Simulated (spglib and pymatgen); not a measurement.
BaMg2FeH8: a form to analyse

An unreduced description of a crystal follows.

```xyz
12
Lattice="1.0723 -2.8756 7.7410 1.9561 -4.0109 0.9212 2.5506 3.7642 -0.2960" Properties=species:S:1:pos:R:3 pbc="T T T"
Ba     1.7540    -1.7551     1.1611
Fe     1.3121    -1.1874     4.5710
H      2.5577    -0.7815     3.6931
H      3.2424    -3.8039     6.2285
H      2.3585    -4.6744     4.3153
H      2.2218    -1.7113     5.7478
H      1.3379    -2.5818     3.8347
H      3.3191     0.4288     7.3458
H      1.8557     0.9606     1.5001
H      4.5731    -1.8400     6.0740
Mg     3.5654    -2.7337     4.3229
Mg     3.5656     0.1122     5.4442
```

Task: What is the symmetry of this crystal? Give space group, standard cell and sites.

Result: Trigonal, point group -3m, Pearson symbol hP12; the primitive cell holds 12 atoms. Sites, in one of the equivalent choices of origin:

Space group P-3m1 (No. 164); a = 4.557 Å, b = 4.557 Å, c = 6.970 Å, α = 90.00°, β = 90.00°, γ = 120.00°

```tsv
atom	site	symmetry	x	y	z
Ba	1b	-3m.	0.0000	0.0000	0.5000
Mg	2d	3m.	0.3333	0.6667	0.1120
Fe	1a	-3m.	0.0000	0.0000	0.0000
H	6i	.m.	0.3188	0.1594	0.1364
H	2d	3m.	0.3333	0.6667	0.3908
```

Structure: Materials Project mp-643264, relaxed with DFT. By spglib and pymatgen, symprec 0.01 Å.
